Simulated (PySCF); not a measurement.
Gas-phase reaction: SiH2Cl = SiCl + 2 H

Method: PySCF energies plus ideal-gas RRHO corrections (1 bar). † marks an energy on the PBE0/def2-TZVP geometry and frequencies; other levels use their own. Open shells (unrestricted): SiH2Cl (multiplicity 2), SiCl (multiplicity 2), H (multiplicity 2). Spin-orbit splitting is ignored; it lowers the true energy and changes the entropy of SiCl. SiH2Cl: computed as isolated molecules; such fragments, hydroxides, amides, oligomers or adducts are transient or little studied in the gas.

LDA/def2-TZVP† gives ΔH°(298 K) = 599 kJ.

Task: What do ωB97M-V/def2-TZVP†, M06-2X/def2-TZVP†, PBE0/def2-TZVP give?

Result: ωB97M-V/def2-TZVP†: 549 kJ; M06-2X/def2-TZVP†: 553 kJ; PBE0/def2-TZVP: 547 kJ. For scale, ΔH°(298 K) is 599 kJ at this level, 549 kJ at ωB97M-V/def2-TZVP†, and runs from 444 to 665 kJ over the 20 levels computed.
